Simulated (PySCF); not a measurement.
Gas-phase reaction: 2 SnH₂Cl₂ + Cl₂ → 2 SnHCl₃ + 2 H

Energies from PySCF (xtb for GFN2), thermal terms from the rigid-rotor harmonic-oscillator model, ideal gas at 1 bar. † marks an energy on the PBE0/def2-TZVP geometry and frequencies; other levels use their own. MP2 and CCSD(T) freeze the core. Open shells (unrestricted): H (multiplicity 2); the rest are closed-shell singlets. GFN2 has no spin-polarisation term. Sn: scalar-relativistic def2 core potential, no spin-orbit coupling. SnH₂Cl₂, SnHCl₃: computed as isolated molecules; such fragments, hydroxides, amides, oligomers or adducts are transient or little studied in the gas. MP2 isn't extrapolated to the basis-set limit. CCSD(T) isn't extrapolated to the basis-set limit.

```tsv
level	ΔH°(298 K), kJ
BLYP/def2-TZVP†	___
CCSD(T)/def2-SVP†	___
CCSD(T)/def2-TZVPP†	112
GFN2-xTB	277
M06-2X/def2-TZVP†	87
MP2/def2-TZVPP†	___
PBE0/def2-QZVP†	106
PBE0/def2-SVP†	85
PBE0/def2-TZVP	103
r2SCAN/def2-TZVP†	___
ωB97M-V/def2-TZVP†	113
```

Question: Fill in the missing entries.

Answer: 
- BLYP/def2-TZVP†, ΔH°(298 K), kJ: 137
- CCSD(T)/def2-SVP†, ΔH°(298 K), kJ: 81
- MP2/def2-TZVPP†, ΔH°(298 K), kJ: 68
- r2SCAN/def2-TZVP†, ΔH°(298 K), kJ: 98
